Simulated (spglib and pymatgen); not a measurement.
Ti2S3: one structure

An unreduced description of a crystal follows.

```yaml
crystal:
  lattice:
    - [-0.09427, -5.89125, -0.84573]
    - [0.05917, -3.67848, 4.67027]
    - [-5.61016, -1.64375, 5.08138]
  atoms:
    - { symbol: S, position: [0.23712, 0.49699, 0.48870] }
    - { symbol: S, position: [0.90601, 0.15252, 0.49835] }
    - { symbol: S, position: [0.73944, 0.98931, 0.99638] }
    - { symbol: S, position: [0.07055, 0.33378, 0.98673] }
    - { symbol: S, position: [0.40537, 0.66414, 0.98673] }
    - { symbol: S, position: [0.57119, 0.82216, 0.49835] }
    - { symbol: Ti, position: [0.48828, 0.74315, 0.24254] }
    - { symbol: Ti, position: [0.16129, 0.39713, 0.24254] }
    - { symbol: Ti, position: [0.81527, 0.08917, 0.24254] }
    - { symbol: Ti, position: [0.98828, 0.24315, 0.74254] }
```

Task: Determine the space group and list the independent atoms.

Result: Monoclinic, point group 2/m, Pearson symbol mS20; the primitive cell holds 10 atoms. Sites, in one of the equivalent choices of origin:

Space group C2/m (No. 12); a = 5.9524 Å, b = 10.2934 Å, c = 6.0374 Å, α = 90.00°, β = 109.17°, γ = 90.00°

```
atom  site  symmetry       x       y       z
----  ----  --------  ------  ------  ------
Ti      4g         2  0.0000  0.3270  0.0000
Ti      2a       2/m  0.0000  0.0000  0.0000
Ti      2d       2/m  0.0000  0.5000  0.5000
S       8j         1  0.2503  0.1674  0.2558
S       4i         m  0.2488  0.5000  0.2462
```

Coordinates from mp-1101099 of the Materials Project (computed, not measured). Analysis: spglib and pymatgen, 0.01 Å.
